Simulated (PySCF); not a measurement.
Gas-phase reaction: MoOF4 + F2O ⇌ MoF6 + O2

Energies from PySCF, thermal terms from the rigid-rotor harmonic-oscillator model, ideal gas at 1 bar. † marks an energy on the PBE0/def2-TZVP geometry and frequencies. MP2 freezes the core. Open shells (unrestricted): O2 (multiplicity 3); the rest are closed-shell singlets. B3LYP is the form with VWN-RPA correlation. Mo: scalar-relativistic def2 core potential, no spin-orbit coupling. MP2 isn't extrapolated to the basis-set limit; its ΔH°(298 K) is -285.9 kJ in def2-SVP and -259.8 kJ in def2-TZVPP. The harmonic model lacks anharmonicity and excited electronic states, which grow with temperature; levels with a mode under 35 cm⁻¹ are left out. Soft modes under 120 cm⁻¹ make the harmonic entropy rough for MoOF4, MoF6.

ΔH° and ΔS° at 298 K: B3LYP/def2-TZVP† -310 kJ, -26 J/K; HF/def2-TZVP† -397 kJ, -26 J/K; MP2/def2-TZVPP† -260 kJ, -26 J/K; PBE/def2-TZVP† -296 kJ, -26 J/K; PBE0/def2-QZVP† -323 kJ, -26 J/K.

Problem. With the heat capacities included, give log10 K (1 bar) at 1000, 1200, 1400, 1600, 2000 K from B3LYP/def2-TZVP†, HF/def2-TZVP†, MP2/def2-TZVPP†, PBE/def2-TZVP†, PBE0/def2-QZVP†.

Solution. 
```
T (K)  B3LYP/def2-TZVP†  HF/def2-TZVP†  MP2/def2-TZVPP†  PBE/def2-TZVP†  PBE0/def2-QZVP†
-----  ----------------  -------------  ---------------  --------------  ---------------
1000               15.0           19.5             12.4            14.3             15.7
1200               12.3           16.1             10.1            11.7             12.9
1400               10.4           13.7              8.5             9.9             10.9
1600                9.0           11.8              7.4             8.6              9.4
2000                7.0            9.3              5.7             6.7              7.4
```
